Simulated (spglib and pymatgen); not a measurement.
Total pair distribution g(r) of the ideal crystal, all pairs weighted alike, broadened by a Gaussian of σ = 0.08 Å:

```
r (Å) | g(r)
      1.4 |  0.00
      1.5 | # 0.11
      1.6 | ############# 1.16
      1.7 | ############################## 2.69
      1.8 | ############### 1.36
      1.9 | ##### 0.48
      2.0 | ################# 1.56
      2.1 | ################# 1.53
      2.2 | #### 0.32
      2.3 |  0.04
      2.4 | ## 0.21
      2.5 | ###### 0.57
      2.6 | ########### 0.95
      2.7 | ############ 1.07
      2.8 | ########## 0.90
      2.9 | ############## 1.24
      3.0 | ############ 1.09
      3.1 | ############# 1.14
      3.2 | ######### 0.81
      3.3 | ######### 0.85
      3.4 | ############## 1.25
      3.5 | ############### 1.37
      3.6 | ######### 0.81
      3.7 | ######## 0.69
      3.8 | ########### 0.97
      3.9 | ######### 0.82
      4.0 | ####### 0.64
      4.1 | ########### 0.98
      4.2 | ############ 1.04
      4.3 | ################ 1.40
      4.4 | ################# 1.49
      4.5 | ############# 1.12
      4.6 | ######### 0.82
      4.7 | ############# 1.17
      4.8 | ################### 1.68
      4.9 | ############## 1.23
      5.0 | ############ 1.10
      5.1 | ############## 1.24
      5.2 | ########## 0.91
      5.3 | ####### 0.64
      5.4 | ######## 0.76
      5.5 | ########### 0.97
      5.6 | ######## 0.73
      5.7 | ##### 0.48
      5.8 | ######## 0.74
      5.9 | ########### 0.99
      6.0 | ######### 0.79
```

### Question
To which candidate does the pair distribution belong?
(A) SnSeS, P3m1 (No. 156), a = b = 3.7602 Å, c = 6.3640 Å, α = β = 90.00°, γ = 120.00°
(B) SnP2O7, P-1 (No. 2), a = 5.1280 Å, b = 6.7549 Å, c = 8.3667 Å, α = 68.99°, β = 88.53°, γ = 88.62°
(C) Sn(SeO3)2, P2₁/c (No. 14), a = 4.7977 Å, b = 8.5889 Å, c = 6.9877 Å, α = γ = 90.00°, β = 110.78°
(D) Zr5Sn3Se, P6₃/mcm (No. 193), a = b = 8.6222 Å, c = 6.0589 Å, α = β = 90.00°, γ = 120.00°

### Answer
C, Sn(SeO3)2, P2₁/c (No. 14), a = 4.7977 Å, b = 8.5889 Å, c = 6.9877 Å, α = γ = 90.00°, β = 110.78°

Other candidates: Zr5Sn3Se, DFT-relaxed, Materials Project mp-1190294; SnSeS, DFT-relaxed, Materials Project mp-1218912; SnP2O7, DFT-relaxed, Materials Project mp-757192.

Coordinates from mp-555682 of the Materials Project (computed, not measured). Analysis: spglib and pymatgen, 0.01 Å.
